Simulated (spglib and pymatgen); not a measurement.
# MgPPd₅: a form to analyse

Space group P4/mmm (No. 123); a = 3.9094 Å, b = 3.9094 Å, c = 6.9214 Å, α = 90.00°, β = 90.00°, γ = 90.00°

```tsv
atom	site	symmetry	x	y	z
Mg	1c	4/mmm	0.5000	0.5000	0.0000
P	1b	4/mmm	0.0000	0.0000	0.5000
Pd	4i	2mm.	0.0000	0.5000	0.2963
Pd	1a	4/mmm	0.0000	0.0000	0.0000
```

Problem. List the strongest reflections for Cu Kα radiation (λ = 1.54184 Å).

Solution. Simulated powder pattern, Cu Kα, λ = 1.54184 Å (kinematic, ideal powder, no thermal factors, no anomalous dispersion; the 30 strongest lines at most, above 1 %, up to 2θ = 90°):

```
2θ (°)  d (Å)  I/Imax (%)    hkl
------  -----  ----------  -----
22.75   3.909          12  (100)
25.74   3.461          13  (002)
26.18   3.404         3.5  (101)
32.39   2.764          27  (110)
34.62   2.591         8.0  (102)
34.95   2.567          32  (111)
39.04   2.307          21  (003)
41.82   2.160         100  (112)
46.46   1.955          47  (200)
51.60   1.771         9.8  (113)
52.33   1.748         2.3  (210)
52.91   1.730         4.9  (004)
53.87   1.702         6.5  (202)
58.32   1.582         1.6  (104)
59.21   1.561         3.1  (212)
62.25   1.491          20  (203)
67.69   1.384         2.1  (005)
67.80   1.382          14  (220)
73.03   1.296         7.2  (204)
73.82   1.284         2.4  (222)
77.05   1.238          16  (115)
77.16   1.236         4.0  (310)
77.63   1.230         1.4  (214)
78.61   1.217         5.4  (311)
81.11   1.186         9.1  (223)
82.93   1.164          25  (312)
86.07   1.130         4.6  (205)
```

Structure: Materials Project mp-1025261, relaxed with DFT. Analysis: spglib and pymatgen, 0.01 Å.
